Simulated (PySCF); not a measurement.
Gas-phase reaction: 2 InHCl2 ⇌ InCl + 2 H + InCl3

Energies from PySCF (xtb for GFN2), thermal terms from the rigid-rotor harmonic-oscillator model, ideal gas at 1 bar. † marks an energy on the PBE0/def2-TZVP geometry and frequencies; other levels use their own. Open shells (unrestricted): H (multiplicity 2); the rest are closed-shell singlets. GFN2 has no spin-polarisation term. In: scalar-relativistic def2 core potential, no spin-orbit coupling. InHCl2: computed as isolated molecules; such fragments, hydroxides, amides, oligomers or adducts are transient or little studied in the gas. The harmonic model lacks anharmonicity and excited electronic states, which grow with temperature; levels with a mode under 35 cm⁻¹ are left out. Soft modes under 120 cm⁻¹ make the harmonic entropy rough for InHCl2, InCl3.

ΔH° and ΔS° at 298 K: BLYP/def2-TZVP† 351 kJ, 192 J/K; GFN2-xTB 410 kJ, 192 J/K; HF/def2-TZVP† 287 kJ, 192 J/K; M06-2X/def2-TZVP† 378 kJ, 192 J/K.

### Question
With the heat capacities included, give log10 K (1 bar) at 1000, 1400, 1600, 2000, 2500 K from BLYP/def2-TZVP†, GFN2-xTB, HF/def2-TZVP†, M06-2X/def2-TZVP†.

### Answer
```tsv
T (K)	BLYP/def2-TZVP†	GFN2-xTB	HF/def2-TZVP†	M06-2X/def2-TZVP†
1000	-7.9	-11.0	-4.5	-9.3
1400	-2.6	-4.8	-0.1	-3.6
1600	-0.9	-2.9	1.2	-1.8
2000	1.5	-0.2	3.2	0.8
2500	3.3	2.0	4.7	2.8
```
